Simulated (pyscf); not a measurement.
This saddle point was located with ωB97X-D3(BJ)/def2-SVP in PySCF.

```xyz
18

Si     0.5550     0.2209    -0.4271
O     -0.8243    -0.9126    -0.0965
C     -2.1861    -0.5366     0.1564
C     -2.3213     0.2204     1.4643
O      0.8712     1.2470     0.8468
O     -0.4491     1.1764    -1.3754
O      1.7267    -0.0804    -1.5847
H     -2.7772    -1.4658     0.1538
H     -2.4843     0.0824    -0.6997
H     -3.3741     0.4974     1.6310
H     -1.7133     1.1367     1.4416
H     -1.9915    -0.3971     2.3157
H      1.3664     0.7900     1.5360
H      0.0390     1.7124    -2.0066
H      2.5490    -0.4448    -1.2448
O      1.2095    -1.2525     0.6937
H     -0.1004    -1.4331     0.5707
H      1.6848    -1.9559     0.2359
```

Surface: singlet, charge 0. Lowest wavenumbers (cm⁻¹): 804i, 39, 89, 118, 159.

Q: What reaction is this the transition state of?

A: H₃C–CH₂–O–Si(OH)(OH)–OH + H₂O ⇌ HO–Si(OH)(OH)–OH + H₃C–CH₂–OH, a four-centre exchange read from left to right: O–Si, H–O broken and O–Si, H–O formed. At ωB97M-D3(BJ)/def2-TZVP it lies +86.9 kJ/mol from the left side and +87.7 kJ/mol from the right (each side as separated species at their lowest minima found). On the reactant side the descent ends in a bound adduct (not fully relaxed), 34.3 kJ/mol under the separated species and 122.7 kJ/mol under the saddle at ωB97X-D3(BJ)/def2-TZVP. On the product side the descent ends in a bound adduct (not fully relaxed), 43.5 kJ/mol under the separated species and 129.5 kJ/mol under the saddle at ωB97X-D3(BJ)/def2-TZVP. One saddle was located; it need not be the lowest between these sides.
